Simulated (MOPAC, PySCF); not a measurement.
C4H5NO, SMILES `C(/C)(O)=C/C#N`, neutral singlet in the gas phase. 

Cartesian coordinates (Å):
```xyz
11

C     -0.9557    -0.5715     0.4914
C     -0.1890     0.4424    -0.2814
O     -0.9080     1.4198    -0.8707
C      1.1383     0.4637    -0.4375
C      1.9786    -0.5178     0.1418
N      2.6678    -1.3090     0.6075
H     -0.2994    -1.3175     0.9297
H     -1.6706    -1.0774    -0.1618
H     -1.5153    -0.0853     1.2940
H     -1.8463     1.3049    -0.6924
H      1.5994     1.2477    -1.0207
```
Charge 0, spin multiplicity 1.

All levels are single points at this geometry (CAM-B3LYP-D3(BJ)/def2-TZVP); Pople sets use spherical d functions. Orbital energies aren't observables, and empty levels follow the basis.

SVWN5/6-31G* in PySCF gives dipole (D) = 5.51.

Task: Estimate the dipole (D) from each of these levels: CAM-B3LYP-D3(BJ)/def2-TZVP in PySCF; TPSSh-D3(BJ)/def2-TZVP in PySCF; M06-2X/6-31G* in PySCF; AM1 in MOPAC; PM6 in MOPAC.

Result: 
| level | dipole (D) |
|---|---|
| CAM-B3LYP-D3(BJ)/def2-TZVP in PySCF | 5.48 |
| TPSSh-D3(BJ)/def2-TZVP in PySCF | 5.46 |
| M06-2X/6-31G* in PySCF | 5.30 |
| AM1 in MOPAC | 3.95 |
| PM6 in MOPAC | 5.24 |
